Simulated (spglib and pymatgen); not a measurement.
```cif
data_AgPd
_chemical_formula_sum 'Ag1 Pd1'
_space_group_name_H-M_alt 'P-6m2'
_space_group_IT_number 187
_space_group_name_Hall 'P -6 2'
_cell_length_a 2.81408
_cell_length_b 2.81408
_cell_length_c 4.67899
_cell_angle_alpha 90.000
_cell_angle_beta 90.000
_cell_angle_gamma 120.000
loop_
_atom_site_label
_atom_site_type_symbol
_atom_site_symmetry_multiplicity
_atom_site_Wyckoff_symbol
_atom_site_fract_x
_atom_site_fract_y
_atom_site_fract_z
_atom_site_occupancy
Ag1 Ag 1 b 0.00000 0.00000 0.50000 1
Pd1 Pd 1 e 0.66667 0.33333 0.00000 1
```

Problem. Compute the powder pattern for neutron radiation (λ = 1.5401 Å).

Solution. Simulated powder pattern, neutron, λ = 1.5401 Å (kinematic, ideal powder, no thermal factors, coherent scattering alone; the 30 strongest lines at most, above 1 %, up to 2θ = 90°):

```csv
2θ (°),I/Imax (%),hkl
36.84,21,(1 0 -1 0)
38.43,26,(0002)
41.74,100,(1 0 -1 1)
54.29,21,(1 0 -1 2)
66.36,32,(1 1 -2 0)
71.77,43,(1 0 -1 3)
78.39,6.4,(2 0 -2 0)
79.38,50,(1 1 -2 2)
81.54,37,(2 0 -2 1)
82.34,8.1,(0004)
```

The structure is the DFT-relaxed one (GGA, GGA+U or r2SCAN) of Materials Project entry mp-1183222. Worked out with spglib and pymatgen to 0.01 Å.
